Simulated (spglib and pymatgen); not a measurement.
BiSb structure problem

Input:

```
BiSb
1.0
    2.22629     1.28535     3.97515
   -2.22629     1.28535     3.97515
    0.00000    -2.57070     3.97515
Sb Bi
1 1
Direct
  0.76803   0.76803   0.76803
  0.23196   0.23196   0.23196
```

### Question
Determine the space group and list the independent atoms.

### Answer
Trigonal, point group 3m, Pearson symbol hR2; the primitive cell holds 2 atoms. Sites, in one of the equivalent choices of origin:

Space group R3m, hexagonal axes (No. 160); a = 4.4526 Å, b = 4.4526 Å, c = 11.9255 Å, α = 90.00°, β = 90.00°, γ = 120.00°

```csv
atom,site,symmetry,x,y,z
Sb,3a,3m,0.0000,0.0000,0.2320
Bi,3a,3m,0.0000,0.0000,0.7680
```

Coordinates from mp-1227290 of the Materials Project (computed, not measured). Analysis: spglib and pymatgen, 0.01 Å.
